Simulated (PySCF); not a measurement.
Gas-phase reaction: 2 HCHO (formaldehyde) + 5 C3H4 (propyne) ⇌ 4 C4H6 (butadiene) + CO2

Energies from PySCF, thermal terms from the rigid-rotor harmonic-oscillator model, ideal gas at 1 bar. 'Table' is the NASA 1993 thermochemical table (part measured, part estimated). † marks an energy on the PBE0/def2-TZVP geometry and frequencies. MP2 freezes the core. All species are closed-shell singlets. MP2 isn't extrapolated to the basis-set limit; its ΔH°(298 K) is -654.6 kJ in def2-SVP and -634.0 kJ in def2-TZVPP. The harmonic model lacks anharmonicity and excited electronic states, which grow with temperature; levels with a mode under 35 cm⁻¹ are left out. Internal rotation in C4H6 (butadiene) is treated as a harmonic vibration of one conformer, which makes the entropy rough.

ΔH° and ΔS° at 298 K: table -659 kJ, -351 J/K; HF/def2-TZVP† -621 kJ, -351 J/K; M06-2X/def2-TZVP† -641 kJ, -351 J/K; MP2/def2-SVP† -655 kJ, -351 J/K; MP2/def2-TZVPP† -634 kJ, -351 J/K; PBE/def2-TZVP† -710 kJ, -351 J/K.

Question: With the heat capacities included, give log10 K at 600, 800, 1000, 1200, 1400 K for each.

Answer: 
```tsv
T (K)	table	HF/def2-TZVP†	M06-2X/def2-TZVP†	MP2/def2-SVP†	MP2/def2-TZVPP†	PBE/def2-TZVP†
600	39.1	35.6	37.3	38.5	36.7	43.3
800	25.0	22.1	23.3	24.2	22.9	27.9
1000	16.6	14.0	15.0	15.7	14.6	18.6
1200	11.1	8.7	9.5	10.1	9.2	12.5
1400	7.2	4.9	5.6	6.1	5.4	8.2
```
Ten kJ in ΔG° is worth 0.87 decades in K at 600 K and 0.37 at 1400 K. Holding ΔH° and ΔS° at their 298 K values would give 6.3 (table), 4.9 (HF/def2-TZVP†), 5.6 (M06-2X/def2-TZVP†) at 1400 K.
